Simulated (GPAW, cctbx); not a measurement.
# By hand: from a DFT structure factor to an extinction distance in Cr3PdN

Cr3PdN, Pm-3m (no. 221), a = 3.8460 Å, b = 3.8460 Å, c = 3.8460 Å, α = 90.00°, β = 90.00°, γ = 90.00°.

| atom | mult. | x | y | z |
| --- | --- | --- | --- | --- |
| Pd1 | 1 | 0 | 0 | 0 |
| Cr1 | 3 | 0 | 1/2 | 1/2 |
| N1 | 1 | 1/2 | 1/2 | 1/2 |

The structure was built from the perovskite structure type, with a starting volume within about 10 % of a database entry's, and then relaxed; it need not be the stable form.

A DFT run (GPAW, PBE, 550 eV, 6×6×6 k-points, Fermi–Dirac width 0.1 eV, spin-polarised) gives the static X-ray structure factor of 111 as 82.111 e for the conventional cell; superposed free atoms give 83.426 e. **Problem.** Find the Fourier component V of the crystal potential and the two-beam extinction distance at 80 kV in both cases.

**1. Geometry**

The cell volume is Ω = 56.89 Å³ and d(111) = 2.2205 Å, so g = 1/d = 0.4503 Å⁻¹.

**2. The nuclei**

Electrons feel nuclei as well as electrons, so the nuclear charges are summed with the same phases.

Phase sums Σ exp(2πi h·x), turned so that the total is real and positive: Pd +1.000, Cr +3.000, N -1.000. Then F_Z = 46 × (+1.000) + 24 × (+3.000) + 7 × (-1.000) = 111.00 e. The electron term has the same sign for this reflection.

**3. Mott–Bethe**

Poisson's equation, term by term, gives V = (e/4πε₀)(F_Z − F)/(πΩg²), with e/4πε₀ = 14.3996 V Å.

The prefactor is 14.3996 × 2.2205²/(π × 56.89) = 0.39727 V per electron. Free atoms: (111.00 − 83.426) × 0.39727 = 10.954 V. Crystal: (111.00 − 82.111) × 0.39727 = 11.477 V. F changes by -1.58 % and V by +4.8 %: the same 1.31 e is measured against F_Z − F = 27.6 e in place of F = 83.4 e.

**4. Extinction distance**

In the two-beam case ξ = 1/(λU) with U = 2γm₀eV/h², that is ξ = 150.41 V Å²/(γλV).

At 80 kV, λ = 0.04176 Å and γ = 1.1566. Free atoms: ξ = 284 Å. Crystal: ξ = 271 Å. The thickness fringes go as sin²(πt/ξ), so the two patterns slip by a quarter of a period when t|1/ξ₁ − 1/ξ₀| = 1/4, at t ≈ 149 nm. Thermal motion, absorption and many-beam coupling, left out here, change a real pattern.

**5. Answer**

V(111) is 11.48 V against 10.95 V, and ξ is 271 against 284 Å. Limits: static atoms, two beams; no Hubbard U on Cr.

What the underlying runs cost (Cr3PdN), on shared hosts:

| program | run | level | atoms | k-mesh | cutoff | hardware | wall time |
| --- | --- | --- | --- | --- | --- | --- | --- |
| GPAW | relaxation | PBE, spin-polarised | 5 | 5×5×5 | 900 eV | 4 MPI ranks of Arm Neoverse V2 | 69 s |
| GPAW | SCF and density | PBE, spin-polarised | 5 | 6×6×6 | 550 eV | 4 MPI ranks of Arm Neoverse V2 | 26 s |
| cctbx | structure factors | – | – | – | – | 1 thread of Arm Neoverse V2 | 0.25 s |

Each time is that of one step. Some steps read the files of earlier runs, which need not all be listed here.
